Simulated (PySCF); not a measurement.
Gas-phase reaction: 4 CH3I + H2 ⇌ 4 HI + C4H10 (n-butane)

Method: PySCF energies plus ideal-gas RRHO corrections (1 bar). S°(298 K) at PBE0/def2-TZVP differs from the NASA 1993 table for C4H10 (n-butane) (-9 J/mol/K); whether the harmonic model or the table's entry is off was not settled. † marks an energy on the PBE0/def2-TZVP geometry and frequencies; other levels use their own. MP2 and CCSD(T) freeze the core. All species are closed-shell singlets. B3LYP is the form with VWN-RPA correlation. I: scalar-relativistic def2 core potential, no spin-orbit coupling. MP2 isn't extrapolated to the basis-set limit; its ΔH°(298 K) is -148.7 kJ in def2-SVP and -75.2 kJ in def2-TZVPP. CCSD(T) isn't extrapolated to the basis-set limit. The harmonic model lacks anharmonicity and excited electronic states, which grow with temperature; levels with a mode under 35 cm⁻¹ are left out. Internal rotation in C4H10 (n-butane) is treated as a harmonic vibration of one conformer, which makes the entropy rough.

```json
[
 {"level": "B3LYP/def2-TZVP†", "ΔE electronic, kJ": "-72", "ΔH°(298 K), kJ": "-81", "ΔS°(298 K), J/K": "-18", "ΔG°(1000 K), kJ": "-64"},
 {"level": "BLYP/def2-TZVP†", "ΔE electronic, kJ": "-57", "ΔH°(298 K), kJ": "-65", "ΔS°(298 K), J/K": "-18", "ΔG°(1000 K), kJ": "-49"},
 {"level": "CCSD(T)/def2-SVP†", "ΔE electronic, kJ": "-153", "ΔH°(298 K), kJ": "-161", "ΔS°(298 K), J/K": "-18", "ΔG°(1000 K), kJ": "-145"},
 {"level": "HF/def2-TZVP†", "ΔE electronic, kJ": "-97", "ΔH°(298 K), kJ": "-105", "ΔS°(298 K), J/K": "-18", "ΔG°(1000 K), kJ": "-88"},
 {"level": "MP2/def2-SVP†", "ΔE electronic, kJ": "-141", "ΔH°(298 K), kJ": "-149", "ΔS°(298 K), J/K": "-18", "ΔG°(1000 K), kJ": "-132"},
 {"level": "PBE/def2-SVP", "ΔE electronic, kJ": "-109", "ΔH°(298 K), kJ": "-116", "ΔS°(298 K), J/K": "-21", "ΔG°(1000 K), kJ": "-96"},
 {"level": "PBE/def2-TZVP†", "ΔE electronic, kJ": "-66", "ΔH°(298 K), kJ": "-75", "ΔS°(298 K), J/K": "-18", "ΔG°(1000 K), kJ": "-58"},
 {"level": "r2SCAN/def2-TZVP†", "ΔE electronic, kJ": "-72", "ΔH°(298 K), kJ": "-80", "ΔS°(298 K), J/K": "-18", "ΔG°(1000 K), kJ": "-64"},
 {"level": "LDA/def2-TZVP†", "ΔE electronic, kJ": "-109", "ΔH°(298 K), kJ": "-117", "ΔS°(298 K), J/K": "-18", "ΔG°(1000 K), kJ": "-101"},
 {"level": "ωB97M-V/def2-TZVP†", "ΔE electronic, kJ": "-83", "ΔH°(298 K), kJ": "-91", "ΔS°(298 K), J/K": "-18", "ΔG°(1000 K), kJ": "-75"},
 {"level": "ωB97X-V/def2-TZVP†", "ΔE electronic, kJ": "-84", "ΔH°(298 K), kJ": "-92", "ΔS°(298 K), J/K": "-18", "ΔG°(1000 K), kJ": "-76"}
]
```
ΔH° is lowest at CCSD(T)/def2-SVP† and highest at BLYP/def2-TZVP†. No reference value is set beside these.
